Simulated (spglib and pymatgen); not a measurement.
The cell below is in an arbitrary setting: basis, origin, orientation and order of atoms are not standard.

```
CELL_PARAMETERS angstrom
     -2.64731    -4.19038     4.32808
     -7.94193     4.19038     4.32808
     -2.64731     4.19038    -4.32808
ATOMIC_POSITIONS crystal
  Ba 0.36679 0.11527 0.21160
  Ba 0.26945 0.71261 0.51692
  Cd 0.35727 0.31233 0.62994
  Cd 0.27897 0.51555 0.09858
  Cd 0.02913 0.14047 0.47366
  Cd 0.60711 0.68741 0.25486
```

Problem. Find the space group, the conventional cell and the occupied Wyckoff positions.

Solution. Orthorhombic, point group mmm, Pearson symbol oI12; the primitive cell holds 6 atoms. Sites, in one of the equivalent choices of origin:

Space group Imma (No. 74); a = 5.2946 Å, b = 8.3808 Å, c = 8.6562 Å, α = β = γ = 90.00°

```json
[
 {"atom": "Ba", "site": "4e", "symmetry": "mm2", "x": "0.0000", "y": "0.2500", "z": "0.4513"},
 {"atom": "Cd", "site": "8h", "symmetry": "m..", "x": "0.0000", "y": "0.5625", "z": "0.1641"}
]
```

The structure is the DFT-relaxed one (GGA, GGA+U or r2SCAN) of Materials Project entry mp-11266. Analysis: spglib and pymatgen, 0.01 Å.
